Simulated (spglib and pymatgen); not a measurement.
La3Si2Rh3 structure problem

The cell below is in an arbitrary setting: basis, origin, orientation and order of atoms are not standard.

```cif
data_La12Rh12Si8
_chemical_formula_sum 'La12 Rh12 Si8'
_space_group_name_H-M_alt 'P 1'
_space_group_IT_number 1
_cell_length_a 16.90392
_cell_length_b 14.97295
_cell_length_c 17.91097
_cell_angle_alpha 146.716
_cell_angle_beta 19.304
_cell_angle_gamma 152.346
loop_
_space_group_symop_operation_xyz
  'x, y, z'
loop_
_atom_site_label
_atom_site_type_symbol
_atom_site_fract_x
_atom_site_fract_y
_atom_site_fract_z
_atom_site_occupancy
La1 La 0.09435 0.54537 0.79771 1
La2 La 0.14381 0.59483 0.29771 1
La3 La 0.79453 0.33017 0.59753 1
La4 La 0.79453 0.04537 0.59753 1
La5 La 0.74878 0.87047 0.82598 1
La6 La 0.43284 0.55453 0.32598 1
La7 La 0.18956 0.05453 0.06926 1
La8 La 0.84399 0.09483 0.09753 1
La9 La 0.09435 0.83017 0.79771 1
La10 La 0.50550 0.37047 0.56926 1
La11 La 0.84399 0.37963 0.09753 1
La12 La 0.14381 0.87963 0.29771 1
Rh1 Rh 0.41876 0.76984 0.34332 1
Rh2 Rh 0.33199 0.03140 0.40370 1
Rh3 Rh 0.51958 0.57926 0.55192 1
Rh4 Rh 0.69419 0.39360 0.90370 1
Rh5 Rh 0.51958 0.15516 0.55192 1
Rh6 Rh 0.72818 0.07926 0.84332 1
Rh7 Rh 0.24415 0.53140 0.99154 1
Rh8 Rh 0.21016 0.84574 0.05192 1
Rh9 Rh 0.60635 0.89360 0.49154 1
Rh10 Rh 0.21016 0.26984 0.05192 1
Rh11 Rh 0.41876 0.34574 0.34332 1
Rh12 Rh 0.72818 0.65516 0.84332 1
Si1 Si 0.19628 0.23576 0.58723 1
Si2 Si 0.46284 0.50232 0.08723 1
Si3 Si 0.74206 0.68924 0.30801 1
Si4 Si 0.47550 0.42268 0.80801 1
Si5 Si 0.19628 0.92268 0.58723 1
Si6 Si 0.47550 0.73576 0.80801 1
Si7 Si 0.74206 0.00232 0.30801 1
Si8 Si 0.46284 0.18924 0.08723 1
```

Question: Find the space group, the conventional cell and the occupied Wyckoff positions.

Answer: Orthorhombic, point group mmm, Pearson symbol oP32; the primitive cell holds 32 atoms. Sites, in one of the equivalent choices of origin:

Space group Pnma (No. 62); a = 7.8456 Å, b = 14.9730 Å, c = 5.9212 Å, α = 90.00°, β = 90.00°, γ = 90.00°

```json
[
 {"atom": "La", "site": "8d", "symmetry": "1", "x": "0.0247", "y": "0.6076", "z": "0.1499"},
 {"atom": "La", "site": "4c", "symmetry": ".m.", "x": "0.3420", "y": "0.2500", "z": "0.1216"},
 {"atom": "Si", "site": "8d", "symmetry": "1", "x": "0.1333", "y": "0.0935", "z": "0.3604"},
 {"atom": "Rh", "site": "8d", "symmetry": "1", "x": "0.3453", "y": "0.0379", "z": "0.1043"},
 {"atom": "Rh", "site": "4c", "symmetry": ".m.", "x": "0.1811", "y": "0.2500", "z": "0.5439"}
]
```

Coordinates from mp-601852 of the Materials Project (computed, not measured). (spglib and pymatgen; tolerance 0.01 Å.)
